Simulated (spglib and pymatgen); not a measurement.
This cell was written in a non-standard basis with a shifted origin.

```xyz
20
Lattice="8.3982 11.7889 0.0000 8.3982 11.7889 8.1682 8.3982 0.0000 8.1682" Properties=species:S:1:pos:R:3 pbc="T T T"
Br     5.0406     4.5116     2.0331
Br     9.1058    10.4061     6.1172
Br    15.8552    12.9551    11.3199
Br    17.6379    16.3005    13.2288
Br    15.0876    13.7515     7.2357
Br    15.0876    18.8495     7.2357
Br    10.8885    13.7515     8.0261
Br    10.8885     7.0606     8.0261
Br    13.3049    10.4061     9.1447
Br    20.0543    19.6460    12.1102
Br    11.6561    12.9551     3.9420
Br     7.4570     7.8571     3.1516
Cs    12.9262    16.3005     5.6834
Cs    18.0166    22.1950     9.7675
Cs    22.2156    22.1950    13.6626
Cs    17.1253    16.3005     9.5785
Eu     9.1728     7.4588     5.5889
Eu    17.5709    13.3533    13.7571
Eu    13.3719     7.4588     9.6730
Eu    13.3719    13.3533     9.6730
```

Question: What is the symmetry of this crystal? Give space group, standard cell and sites.

Answer: Orthorhombic, point group mmm, Pearson symbol oP20; the primitive cell holds 20 atoms. Sites, in one of the equivalent choices of origin:

Space group Pnma (No. 62); a = 8.3982 Å, b = 11.7889 Å, c = 8.1682 Å, α = β = γ = 90.00°

```csv
atom,site,symmetry,x,y,z
Cs,4c,.m.,0.0531,0.7500,0.0116
Eu,4b,-1,0.0000,0.0000,0.5000
Br,8d,1,0.2043,0.0338,0.7984
Br,4c,.m.,0.0080,0.2500,0.4353
```

The structure is the DFT-relaxed one (GGA, GGA+U or r2SCAN) of Materials Project entry mp-638685. Analysis: spglib and pymatgen, 0.01 Å.
